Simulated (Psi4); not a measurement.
Level of theory: SAPT0/jun-cc-pVDZ, frozen core run with Psi4.

Psi4 input:

```
molecule {
0 1
F 0.69824619 -0.00000000 -0.00000000
F -0.69824619 0.00000000 0.00000000
--
-1 1
Br 2.21512175 3.93775727 3.29475163
units angstrom
symmetry c1
no_reorient
no_com
}
set basis jun-cc-pvdz
set scf_type df
set freeze_core true
energy('sapt0')
```

Part of the output:

```
    SAPT Results
  --------------------------------------------------------------------------------------------------------
    Electrostatics                  0.07724240 [mEh]       0.04847034 [kcal/mol]       0.20279990 [kJ/mol]
      Elst10,r                      0.07724240 [mEh]       0.04847034 [kcal/mol]       0.20279990 [kJ/mol]

    Exchange                        0.03481763 [mEh]       0.02184840 [kcal/mol]       0.09141369 [kJ/mol]
      Exch10                        0.03481763 [mEh]       0.02184840 [kcal/mol]       0.09141369 [kJ/mol]
      Exch10(S^2)                   0.03481674 [mEh]       0.02184783 [kcal/mol]       0.09141133 [kJ/mol]

    Induction                      -0.18162307 [mEh]      -0.11397020 [kcal/mol]      -0.47685132 [kJ/mol]
      Ind20,r                      -0.21716274 [mEh]      -0.13627167 [kcal/mol]      -0.57016068 [kJ/mol]
      Exch-Ind20,r                  0.04076034 [mEh]       0.02557750 [kcal/mol]       0.10701626 [kJ/mol]
      delta HF,r (2)               -0.00522068 [mEh]      -0.00327603 [kcal/mol]      -0.01370689 [kJ/mol]

    Dispersion                     -0.04493603 [mEh]      -0.02819779 [kcal/mol]      -0.11797954 [kJ/mol]
      Disp20                       -0.04814310 [mEh]      -0.03021025 [kcal/mol]      -0.12639969 [kJ/mol]
      Exch-Disp20                   0.00320707 [mEh]       0.00201247 [kcal/mol]       0.00842016 [kJ/mol]
      Disp20 (SS)                  -0.02407155 [mEh]      -0.01510513 [kcal/mol]      -0.06319985 [kJ/mol]
      Disp20 (OS)                  -0.02407155 [mEh]      -0.01510513 [kcal/mol]      -0.06319985 [kJ/mol]
      Exch-Disp20 (SS)              0.00169527 [mEh]       0.00106380 [kcal/mol]       0.00445093 [kJ/mol]
      Exch-Disp20 (OS)              0.00151180 [mEh]       0.00094867 [kcal/mol]       0.00396922 [kJ/mol]

  Total HF                         -0.06956304 [mEh]      -0.04365147 [kcal/mol]      -0.18263773 [kJ/mol]
  Total SAPT0                      -0.11449907 [mEh]      -0.07184925 [kcal/mol]      -0.30061727 [kJ/mol]
```
